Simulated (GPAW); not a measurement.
**Mg/Ag(111) in an electric field**

Wanted: the out-of-plane polarisability of Mg/Ag(111).

Method: GPAW, PAW setups; slab in vacuum, relaxation, in the first sound run; inputs show where later runs differ, in GPAW 26.7.0.

## 1. Starting point

The cell holds 5 atoms: 4 Ag and 1 Mg. Cell: a = 2.892 Å, b = 2.892 Å, c = 25.580 Å, α = 90.0°, β = 90.0°, γ = 60.0°. Vacuum lies along c.

## 2. Relaxing the atoms

Forces are removed first; all later runs use this geometry. The lowest 2 atoms are held at bulk positions and keep their forces.

run.py reads:

```python
import json
import numpy as np
from ase import Atoms
from ase.constraints import FixAtoms
from ase.optimize import BFGS
from gpaw import GPAW, PW

slab = Atoms(
    ['Ag', 'Ag', 'Ag', 'Ag', 'Mg'],
    positions=[
        [0.00000, 0.00000, 8.00000],
        [1.44603, 0.83487, 10.36136],
        [2.89207, 1.66974, 12.72273],
        [0.00000, 0.00000, 15.08409],
        [1.44603, 0.83487, 17.58008]],
    cell=[[2.89207, 0.0, 0.0], [1.44603, 2.5046, 0.0], [0.0, 0.0, 25.58008]],
    pbc=[True, True, False])

slab.calc = GPAW(mode=PW(400), xc='PBE', kpts={'size': (12, 12, 1), 'gamma': True},
                 occupations={'name': 'fermi-dirac', 'width': 0.1}, nbands='200%',
                 convergence={'density': 1e-05}, maxiter=200,
                 poissonsolver={'dipolelayer': 'xy'},
                 symmetry={'tolerance': 1e-3, 'extra_ids': [1, 1, 0, 0, 0]}, txt='slab.txt')
result = {}
slab.set_constraint(FixAtoms([0, 1]))
path = []
opt = BFGS(slab, maxstep=0.2)
opt.attach(lambda: path.append((slab.get_potential_energy(), slab.positions.tolist(), slab.get_forces().tolist())))
result['relaxed'] = bool(opt.run(fmax=0.03, steps=40))
result['path'] = path
energy = slab.get_potential_energy()
fermi = slab.calc.get_fermi_level()
v = slab.calc.get_electrostatic_potential().mean((0, 1)) - fermi
n = slab.calc.get_pseudo_density().mean((0, 1))
L = slab.cell[2, 2]
z = np.arange(len(v)) * L / len(v)
low, high = slab.positions[:, 2].min(), slab.positions[:, 2].max()
below, above = np.interp([low - 5.8, high + 5.8], z, v)
slopes = [np.interp(x, z, np.gradient(v, z)) for x in (low - 5.8, high + 5.8)]
eps = np.array([[slab.calc.get_eigenvalues(k, s) for k in range(len(slab.calc.get_ibz_k_points()))]
                for s in range(slab.calc.get_number_of_spins())]) - fermi
top, bottom = eps[eps < 0].max(), eps[eps > 0].min()
dipole = slab.get_dipole_moment()[2]
print(f'energy {energy:.4f} eV, Fermi level {fermi:.4f} eV, dipole {dipole:.5f} e A')
print(f'potential 5.8 A off the faces, from the Fermi level: lower {below:.4f} eV, upper {above:.4f} eV')
print(f'slope of the potential there: lower {slopes[0]:.5f}, upper {slopes[1]:.5f} eV/A')
print(f'nearest levels on the mesh: {top:.4f} and {bottom:.4f} eV')
print('magnetic moment', round(slab.get_magnetic_moment(), 3))
result.update(energy=energy, fermi=fermi, dipole=dipole, below=below, above=above, slopes=slopes, edges=[top, bottom],
              z=z.tolist(), v=v.tolist(), n=n.tolist(), positions=slab.positions.tolist(),
              forces=slab.get_forces(apply_constraint=False).tolist(), moments=slab.get_magnetic_moments().tolist())
json.dump(result, open('result.json', 'w'))
```

Launch:

```console
$ OMP_NUM_THREADS=1 OPENBLAS_NUM_THREADS=1 python run.py
```

Log:

```text
Step          Energy          fmax
BFGS:    0      -12.252152        0.271240
BFGS:    1      -12.253334        0.248693
BFGS:    2      -12.258763        0.095543
BFGS:    3      -12.258941        0.098742
BFGS:    4      -12.259964        0.082349
BFGS:    5      -12.260512        0.059803
BFGS:    6      -12.260831        0.059271
BFGS:    7      -12.260913        0.054161
BFGS:    8      -12.261028        0.046165
BFGS:    9      -12.261278        0.042069
BFGS:   10      -12.261799        0.058213
BFGS:   11      -12.262345        0.052705
BFGS:   12      -12.262705        0.026970
energy -12.2313 eV, Fermi level 1.3900 eV, dipole 0.01937 e A
potential 5.8 A off the faces, from the Fermi level: lower 4.4059 eV, upper 3.9243 eV
slope of the potential there: lower -0.00016, upper 0.00023 eV/A
nearest levels on the mesh: -0.0223 and 0.0287 eV
magnetic moment 0.0
```

Run time: 14 min. Hardware: 1 thread of INTEL XEON PLATINUM 8581C at 2.10GHz (Emerald Rapids), shared host; peak memory 0.27 GiB.

Step by step:

| step | energy less that of the first step (eV) | largest force (eV/Å) |
| --- | --- | --- |
| 1 | 0.0000 | 0.2712 |
| 2 | -0.0011 | 0.2487 |
| 3 | -0.0063 | 0.0955 |
| 4 | -0.0064 | 0.0987 |
| 5 | -0.0072 | 0.0823 |
| 6 | -0.0076 | 0.0598 |
| 7 | -0.0079 | 0.0593 |
| 8 | -0.0079 | 0.0542 |
| 9 | -0.0080 | 0.0462 |
| 10 | -0.0082 | 0.0421 |
| 11 | -0.0085 | 0.0582 |
| 12 | -0.0088 | 0.0527 |
| 13 | -0.0090 | 0.0270 |

The atoms that moved most (Å):

| atom | dx | dy | dz | length |
| --- | --- | --- | --- | --- |
| Ag4 | 0.000 | 0.000 | 0.104 | 0.104 |
| Mg5 | 0.000 | 0.000 | 0.063 | 0.063 |
| Ag3 | 0.000 | 0.000 | 0.038 | 0.038 |

The relaxed structure:

```xyz
5
Lattice="2.8921 0.0000 0.0000 1.4460 2.5046 0.0000 0.0000 0.0000 25.5801" Properties=species:S:1:pos:R:3
Ag    0.0000    0.0000    8.0000
Ag    1.4460    0.8349   10.3614
Ag    2.8921    1.6697   12.7610
Ag    0.0000    0.0000   15.1877
Mg    1.4460    0.8349   17.6433
```

This step gave:

```
dipole along the normal                    : 0.01937 e·Å
levels nearest the Fermi level on the mesh : -0.02233, 0.02868 eV from the Fermi level
upper work function                        : 3.924 eV
lower work function                        : 4.406 eV
```

The electrostatic potential energy of an electron (without an applied field's), less the Fermi level, planar mean oscillates, so the rows of the table below give means over windows of 2.45 Å about each position, cut where the curve ends. Its maxima inside the range that stand out by 2 % of the span (Å: eV): 9.2: 0.718, 11.5: 0.927, 14.0: 1.01, 16.4: 0.529. Its minima: 8.0: -20.7, 10.3: -20.8, 12.8: -20.7, 15.1: -20.8, 17.7: -12.7.

Electrostatic potential energy of an electron (without an applied field's), less the Fermi level, planar mean against z; means over each step:

z (Å), electrostatic potential energy of an electron (without an applied field's), less the Fermi level, planar mean (eV) and a bar from the least value:
```
     1.23        4.4 ##############################
     3.68        4.4 ##############################
     6.12        3.0 ###########################
     8.58       -8.1 
    11.03       -8.0 
    13.47       -8.0 
    15.93       -7.9 #
    18.38       -3.8 ##########
    20.83        3.8 #############################
    23.28        3.9 #############################
```

The pseudo valence density, planar mean oscillates, so the rows of the table below give means over windows of 2.34 Å about each position, cut where the curve ends. Its maxima inside the range that stand out by 2 % of the span (Å: e/Å³): 8.1: 2.44, 10.4: 2.48, 12.8: 2.56, 15.1: 2.54, 17.7: 1.88. Its minima: 9.2: 0.191, 11.5: 0.184, 14.1: 0.182, 16.6: 0.124.

Table of pseudo valence density, planar mean by z; means over each step:

z (Å), pseudo valence density, planar mean (e/Å³) and a bar:
```
     3.51       0.00 
     5.85       0.03 #
     8.19       0.99 ##############################
    10.53       1.00 ##############################
    12.87       1.00 ##############################
    15.21       1.00 ##############################
    17.55       0.58 #################
    19.89       0.02 
    22.23       0.00
```

The relaxation lowered the energy of the cell by 0.00897 eV (energies extrapolated to zero smearing; the optimiser's log prints free energies). The largest force left on a free atom is 0.027 eV/Å.

## 3. The slab's potential

With the geometry fixed, the planar mean of the potential gives the vacuum level on each side.

This step: GPAW, PAW setups; slab in vacuum (GPAW 26.7.0).

run.py, as its differences from that of step 2:

```diff
@@ -3,4 +3,2 @@
 from ase import Atoms
-from ase.constraints import FixAtoms
-from ase.optimize import BFGS
 from gpaw import GPAW, PW
@@ -12,5 +10,5 @@
         [1.44603, 0.83487, 10.36136],
-        [2.89207, 1.66974, 12.72273],
-        [0.00000, 0.00000, 15.08409],
-        [1.44603, 0.83487, 17.58008]],
+        [2.89207, 1.66974, 12.76104],
+        [0.00000, 0.00000, 15.18773],
+        [1.44603, 0.83487, 17.64331]],
     cell=[[2.89207, 0.0, 0.0], [1.44603, 2.5046, 0.0], [0.0, 0.0, 25.58008]],
@@ -22,10 +20,4 @@
                  poissonsolver={'dipolelayer': 'xy'},
-                 symmetry={'tolerance': 1e-3, 'extra_ids': [1, 1, 0, 0, 0]}, txt='slab.txt')
+                 symmetry={'tolerance': 1e-3}, txt='slab.txt')
 result = {}
-slab.set_constraint(FixAtoms([0, 1]))
-path = []
-opt = BFGS(slab, maxstep=0.2)
-opt.attach(lambda: path.append((slab.get_potential_energy(), slab.positions.tolist(), slab.get_forces().tolist())))
-result['relaxed'] = bool(opt.run(fmax=0.03, steps=40))
-result['path'] = path
 energy = slab.get_potential_energy()
```

Log:

```text
energy -12.2313 eV, Fermi level 1.3900 eV, dipole 0.01936 e A
potential 5.8 A off the faces, from the Fermi level: lower 4.4058 eV, upper 3.9243 eV
slope of the potential there: lower -0.00016, upper 0.00023 eV/A
nearest levels on the mesh: -0.0223 and 0.0287 eV
magnetic moment 0.0
```

Wall time 86 s (1 thread); peak memory 0.26 GiB.

Numbers from this step:

```
dipole along the normal                    : 0.01936 e·Å
levels nearest the Fermi level on the mesh : -0.02229, 0.02871 eV from the Fermi level
```

The electrostatic potential energy of an electron (without an applied field's), less the Fermi level, planar mean oscillates, so the rows of the table below give means over windows of 2.45 Å about each position, cut where the curve ends. Its maxima inside the range that stand out by 2 % of the span (Å: eV): 9.2: 0.718, 11.5: 0.927, 14.0: 1.01, 16.4: 0.529. Its minima: 8.0: -20.7, 10.3: -20.8, 12.8: -20.7, 15.1: -20.8, 17.7: -12.7.

Electrostatic potential energy of an electron (without an applied field's), less the Fermi level, planar mean against z; means over each step:

| z (Å) | electrostatic potential energy of an electron (without an applied field's), less the Fermi level, planar mean (eV) |
| --- | --- |
| 1.23 | 4.39 |
| 3.68 | 4.40 |
| 6.12 | 2.99 |
| 8.58 | -8.13 |
| 11.03 | -8.05 |
| 13.47 | -7.96 |
| 15.93 | -7.89 |
| 18.38 | -3.78 |
| 20.83 | 3.83 |
| 23.28 | 3.92 |

Table of pseudo valence density, planar mean by z:

| z (Å) | pseudo valence density, planar mean (e/Å³) |
| --- | --- |
| 4.5 | 2.2e-4 |
| 5.0 | 7.8e-4 |
| 5.5 | 0.00269 |
| 6.0 | 0.00968 |
| 6.5 | 0.0372 |
| 7.0 | 0.163 |
| 7.5 | 0.891 |
| 8.0 | 2.43 |
| 8.5 | 0.894 |
| 9.0 | 0.231 |
| 9.5 | 0.307 |
| 10.0 | 1.39 |
| 10.5 | 2.27 |
| 11.0 | 0.585 |
| 11.5 | 0.187 |
| 12.0 | 0.399 |
| 12.5 | 1.83 |
| 13.0 | 1.93 |
| 13.5 | 0.421 |
| 14.0 | 0.184 |
| 14.5 | 0.467 |
| 15.0 | 2.08 |
| 15.5 | 1.59 |
| 16.0 | 0.335 |
| 16.5 | 0.136 |
| 17.0 | 0.193 |
| 17.5 | 1.56 |
| 18.0 | 0.774 |
| 18.5 | 0.0974 |
| 19.0 | 0.0436 |
| 19.5 | 0.0177 |
| 20.0 | 0.00608 |
| 20.5 | 0.00196 |
| 21.0 | 6.2e-4 |
| 21.5 | 1.9e-4 |

Force by atom:

| atom | x (eV/Å) | y (eV/Å) | z (eV/Å) | size |
| --- | --- | --- | --- | --- |
| Ag1 | 0.000 | 0.000 | -0.133 | 0.133 |
| Ag2 | 0.000 | 0.000 | 0.135 | 0.135 |
| Ag3 | 0.000 | 0.000 | -0.021 | 0.021 |
| Ag4 | 0.000 | 0.000 | 0.027 | 0.027 |
| Mg5 | 0.000 | 0.000 | -0.010 | 0.010 |

The potential is flat to 2.3e-4 eV/Å where it is read, so the vacuum is wide enough.

## 4. In a field

A uniform field along the normal polarises the slab; the atoms stay fixed, so this is the electronic response alone.

run.py, as its differences from that of step 3:

```diff
@@ -4,2 +4,3 @@
 from gpaw import GPAW, PW
+from gpaw.external import ConstantElectricField
 
@@ -20,2 +21,3 @@
                  poissonsolver={'dipolelayer': 'xy'},
+                 external=ConstantElectricField(-0.2, [0, 0, 1]),
                  symmetry={'tolerance': 1e-3}, txt='slab.txt')
```

Log:

```text
energy -12.2381 eV, Fermi level 1.3732 eV, dipole -0.08651 e A
potential 5.8 A off the faces, from the Fermi level: lower 3.1200 eV, upper 5.2809 eV
slope of the potential there: lower -0.00010, upper 0.00028 eV/A
nearest levels on the mesh: -0.0242 and 0.0266 eV
magnetic moment 0.0
```

Wall time 6.2 min (1 thread); peak memory 0.58 GiB.

Numbers from this step:

```yaml
dipole_along_the_normal: -0.08651 e·Å
levels_nearest_the_fermi_level_on_the_mesh: -0.02417, 0.02662 eV from the Fermi level
potential_below_the_slab_the_applied_field_s_own_ramp_left_out: 3.120 eV from the Fermi level
potential_above_the_slab_the_applied_field_s_own_ramp_left_out: 5.281 eV from the Fermi level
```

The electrostatic potential energy of an electron (without an applied field's), less the Fermi level, planar mean oscillates, so the rows of the table below give means over windows of 2.45 Å about each position, cut where the curve ends. Its maxima inside the range that stand out by 2 % of the span (Å: eV): 9.2: -0.00771, 11.6: 0.682, 14.0: 1.25, 16.4: 1.26, 24.6: 5.28. Its minima: 8.0: -21.7, 10.3: -21.3, 12.8: -20.7, 15.1: -20.3, 17.7: -11.7.

The electrostatic potential energy of an electron (without an applied field's), less the Fermi level, planar mean by z; means over each step:

z (Å), electrostatic potential energy of an electron (without an applied field's), less the Fermi level, planar mean (eV) and a bar from the least value:
```
     1.23        3.2 ##########################
     3.68        3.1 #########################
     6.12        1.8 #######################
     8.58       -9.0 
    11.03       -8.4 #
    13.47       -7.8 ##
    15.93       -7.3 ####
    18.38       -2.7 #############
    20.83        5.2 ##############################
    23.28        5.3 ##############################
```

Force by atom:

| atom | x (eV/Å) | y (eV/Å) | z (eV/Å) | size |
| --- | --- | --- | --- | --- |
| Ag1 | 0.000 | 0.000 | -0.129 | 0.129 |
| Ag2 | 0.000 | 0.000 | 0.133 | 0.133 |
| Ag3 | 0.000 | 0.000 | -0.021 | 0.021 |
| Ag4 | 0.000 | 0.000 | 0.030 | 0.030 |
| Mg5 | 0.000 | 0.000 | -0.012 | 0.012 |

The dipole is now -0.0865 e Å, against 0.019 in the run without a field.

## 5. Field on

run.py, as its differences from that of step 4:

```diff
@@ -21,3 +21,3 @@
                  poissonsolver={'dipolelayer': 'xy'},
-                 external=ConstantElectricField(-0.2, [0, 0, 1]),
+                 external=ConstantElectricField(-0.1, [0, 0, 1]),
                  symmetry={'tolerance': 1e-3}, txt='slab.txt')
```

Log:

```text
energy -12.2321 eV, Fermi level 1.3823 eV, dipole -0.03359 e A
potential 5.8 A off the faces, from the Fermi level: lower 3.7615 eV, upper 4.6007 eV
slope of the potential there: lower -0.00010, upper 0.00025 eV/A
nearest levels on the mesh: -0.0235 and 0.0274 eV
magnetic moment 0.0
```

Run time: 5.3 min. Hardware: 1 thread; peak memory 0.58 GiB.

This step gave:

* dipole along the normal: -0.03359 e·Å
* levels nearest the Fermi level on the mesh: -0.02346, 0.02742 eV from the Fermi level
* potential below the slab, the applied field's own ramp left out: 3.762 eV from the Fermi level
* potential above the slab, the applied field's own ramp left out: 4.601 eV from the Fermi level

The electrostatic potential energy of an electron (without an applied field's), less the Fermi level, planar mean by z:

z (Å), electrostatic potential energy of an electron (without an applied field's), less the Fermi level, planar mean (eV) and a bar from the least value:
```
      0.0        4.2 ##############################
      0.5        3.8 #############################
      1.0        3.8 #############################
      1.5        3.8 #############################
      2.0        3.8 #############################
      2.5        3.8 #############################
      3.0        3.8 #############################
      3.5        3.8 #############################
      4.0        3.8 #############################
      4.5        3.8 #############################
      5.0        3.7 #############################
      5.5        3.7 #############################
      6.0        3.5 #############################
      6.5        2.8 ############################
      7.0        0.2 #########################
      7.5       -9.5 ##############
      8.0      -21.2 
      8.5       -9.4 ##############
      9.0       -0.3 ########################
      9.5       -1.6 #######################
     10.0      -13.8 #########
     10.5      -19.6 ##
     11.0       -5.4 ##################
     11.5        0.8 ##########################
     12.0       -2.7 #####################
     12.5      -16.5 #####
     13.0      -17.2 #####
     13.5       -3.0 #####################
     14.0        1.1 ##########################
     14.5       -4.0 ####################
     15.0      -18.4 ###
     15.5      -14.9 #######
     16.0       -1.8 #######################
     16.5        0.7 ##########################
     17.0       -3.4 #####################
     17.5      -11.4 ###########
     18.0       -8.1 ###############
     18.5       -0.8 ########################
     19.0        2.6 ############################
     19.5        3.9 #############################
     20.0        4.4 ##############################
     20.5        4.5 ##############################
     21.0        4.6 ##############################
     21.5        4.6 ##############################
     22.0        4.6 ##############################
     22.5        4.6 ##############################
     23.0        4.6 ##############################
     23.5        4.6 ##############################
     24.0        4.6 ##############################
     24.5        4.6 ##############################
     25.0        4.6 ##############################
```

Force by atom:

| atom | x (eV/Å) | y (eV/Å) | z (eV/Å) | size |
| --- | --- | --- | --- | --- |
| Ag1 | 0.000 | 0.000 | -0.130 | 0.130 |
| Ag2 | 0.000 | 0.000 | 0.134 | 0.134 |
| Ag3 | 0.000 | 0.000 | -0.022 | 0.022 |
| Ag4 | 0.000 | 0.000 | 0.028 | 0.028 |
| Mg5 | 0.000 | 0.000 | -0.011 | 0.011 |

The dipole is now -0.0336 e Å, against 0.019 in the run without a field.

(Continued in part 2 of 2.)

[Logs are printed without paths, hosts, clocks, repeated set-up lines and the standing remarks that a program may print on its own settings, such as how far it seeks lower states.]

[Hosts, paths, dates, database ids (printed as entryN), source tags and the programs' standing remarks are cut or masked in the printed files.]
